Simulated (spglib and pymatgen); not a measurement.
Space group P-3m1 (No. 164); a = b = 3.250 Å, c = 35.862 Å, α = β = 90.00°, γ = 120.00°

```
atom  site  symmetry       x       y       z
----  ----  --------  ------  ------  ------
Mo      2d       3m.  0.6667  0.3333  0.2813
Mo      2d       3m.  0.3333  0.6667  0.0946
Se      2d       3m.  0.6667  0.3333  0.0478
Se      2d       3m.  0.6667  0.3333  0.1414
S       2d       3m.  0.3333  0.6667  0.3240
S       2d       3m.  0.3333  0.6667  0.2386
```

Expand the sites to the full conventional cell.

12 atoms, in fractional coordinates:

```tsv
atom	x	y	z
Mo	0.3333	0.6667	0.7187
Mo	0.6667	0.3333	0.2813
Mo	0.3333	0.6667	0.0946
Mo	0.6667	0.3333	0.9054
Se	0.3333	0.6667	0.9522
Se	0.6667	0.3333	0.0478
Se	0.3333	0.6667	0.8586
Se	0.6667	0.3333	0.1414
S	0.3333	0.6667	0.3240
S	0.6667	0.3333	0.6760
S	0.3333	0.6667	0.2386
S	0.6667	0.3333	0.7614
```

Coordinates from mp-1027492 of the Materials Project (computed, not measured). (spglib and pymatgen; tolerance 0.01 Å.)
